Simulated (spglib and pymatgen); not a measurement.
# BaPb3O4: one structure

```cif
data_Ba2O8Pb6
_chemical_formula_sum 'Ba2 Pb6 O8'
_space_group_name_H-M_alt 'P-62c'
_space_group_IT_number 190
_space_group_name_Hall 'P -6c -2c'
_cell_length_a 7.88598
_cell_length_b 7.88598
_cell_length_c 6.25972
_cell_angle_alpha 90.000
_cell_angle_beta 90.000
_cell_angle_gamma 120.000
loop_
_atom_site_label
_atom_site_type_symbol
_atom_site_symmetry_multiplicity
_atom_site_Wyckoff_symbol
_atom_site_fract_x
_atom_site_fract_y
_atom_site_fract_z
_atom_site_occupancy
Ba1 Ba 2 d 0.66667 0.33333 0.25000 1
Pb1 Pb 6 h 0.16651 0.34477 0.25000 1
O1 O 2 c 0.33333 0.66667 0.25000 1
O2 O 6 g 0.00000 0.39346 0.00000 1
```

### Question
Which lines does a powder of this crystal give with Cu Kα radiation (λ = 1.54184 Å)?

### Answer
Simulated powder pattern, Cu Kα, λ = 1.54184 Å (kinematic, ideal powder, no thermal factors, no anomalous dispersion; the 30 strongest lines at most, above 1 %, up to 2θ = 90°):

| 2θ (°) | I/Imax (%) | hkl |
|---|---|---|
| 19.23 | 6.1 | (1 0 -1 1) |
| 22.55 | 2.7 | (1 1 -2 0) |
| 26.10 | 22 | (2 0 -2 0) |
| 28.52 | 24 | (0002) |
| 29.80 | 100 | (2 0 -2 1) |
| 39.04 | 20 | (2 0 -2 2) |
| 45.55 | 1.2 | (2 1 -3 2) |
| 46.04 | 22 | (2 2 -4 0) |
| 50.33 | 1.2 | (3 1 -4 1) |
| 51.31 | 23 | (2 0 -2 3) |
| 53.68 | 3.7 | (4 0 -4 0) |
| 55.05 | 27 | (2 2 -4 2) |
| 55.81 | 17 | (4 0 -4 1) |
| 59.03 | 4.1 | (0004) |
| 60.96 | 1.3 | (3 2 -5 1) |
| 61.91 | 4.3 | (4 0 -4 2) |
| 65.62 | 3.6 | (2 0 -2 4) |
| 71.38 | 8.5 | (4 0 -4 3) |
| 73.36 | 3.0 | (4 2 -6 0) |
| 75.16 | 14 | (4 2 -6 1) |
| 77.95 | 9.6 | (2 2 -4 4) |
| 80.50 | 4.0 | (4 2 -6 2) |
| 81.97 | 6.2 | (2 0 -2 5) |
| 83.86 | 2.1 | (4 0 -4 4) |
| 85.26 | 3.7 | (6 0 -6 0) |
| 89.23 | 9.8 | (4 2 -6 3) |

Structure: Materials Project mp-1214389, relaxed with DFT. Analysis: spglib and pymatgen, 0.01 Å.
